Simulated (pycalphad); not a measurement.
**Effect of Sn content in Al-Zn-Sn**

All values are pycalphad results on the COST 507 light-alloy database (1999) (1 atm), not direct measurements. The database dates from 1999; later assessments differ in places, in temperatures and in the compounds included. Phase fractions are per mole of atoms.

Task: One of these alloys has its liquidus at 883 K, its solidus at 471 K, and holds fcc 0.95, hcp (Zn) 0.04, liquid 0.01 at 520 K. Which?
(A) Al-13.4Zn-2Sn (at.%)
(B) Al-13.4Zn-4Sn (at.%)
(C) Al-13.4Zn-1.5Sn (at.%)
(D) Al-13.4Zn-0.5Sn (at.%)

Result: D, Al-13.4Zn-0.5Sn (at.%). The others: Al-13.4Zn-1.5Sn (at.%), liquidus 878, solidus 471; Al-13.4Zn-2Sn (at.%), liquidus 876, solidus 471; Al-13.4Zn-4Sn (at.%), liquidus 868, solidus 471
